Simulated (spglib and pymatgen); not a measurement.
# Na$_{3}$Hg$_{2}$ in P4₂/mnm

Space group P4₂/mnm (No. 136); a = b = 8.378 Å, c = 7.776 Å, α = β = γ = 90.00°

| atom | site | symmetry | x | y | z |
|---|---|---|---|---|---|
| Na | 4d | -4.. | 0.0000 | 0.5000 | 0.2500 |
| Na | 4f | m.2m | 0.1394 | 0.1394 | 0.0000 |
| Na | 4g | m.2m | 0.2051 | 0.2051 | 0.5000 |
| Hg | 8j | ..m | 0.3734 | 0.3734 | 0.1914 |

The cell is strained by +2 % along [010]; perpendicular directions and fractional coordinates are kept.

Question: What space group results, and how do the sites split?

Answer: Orthorhombic, point group mmm (order 8, from 16), Pearson symbol oP20. (No energy is implied.) Sites in one of the equivalent settings:

Space group Pnnm (No. 58); a = 8.3785 Å, b = 8.5460 Å, c = 7.7759 Å, α = β = γ = 90.00°

```tsv
atom	site	symmetry	x	y	z
Na	4f	..2	0.0000	0.5000	0.2500
Na	4g	..m	0.1394	0.1394	0.0000
Na	4g	..m	0.2051	0.2051	0.5000
Hg	8h	1	0.3734	0.3734	0.1914
```

Coordinates from mp-17974 of the Materials Project (computed, not measured). By spglib and pymatgen, symprec 0.01 Å.
